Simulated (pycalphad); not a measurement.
Computed with pycalphad from the COST 507 light-alloy database (1999), at 1 atm. The data set is of 1999 and partly superseded. Amounts are mole fractions of atoms.

Question: Give the equilibrium state of Al-0.2835Ti (wt.%) at 327 °C.

Answer: fcc, fraction 0.996, with 0.09 Ti wt.%; AL3M_D022, fraction 0.004, with 37.2 Ti wt.%.

Question: Give the equilibrium state of Al-0.2835Ti (wt.%) at 727 °C.

Answer: 
```
T = 1000.00 K, P = 101325 Pa, N = 1 mol of atoms
G = -42859 J/mol, H = 30785 J/mol, S = 73.64 J/(mol K)  (SER reference)
chemical potentials (J/mol): Al -42687, Ti -150037
phase             fraction      x(Al)      x(Ti)
LIQUID              0.9995     0.9985     0.0015
AL3M_D022           0.0005     0.7500     0.2500
```

Database names, with the compositions (at.%) that they take in these runs: AL3M_D022: Al 75 Ti 25.
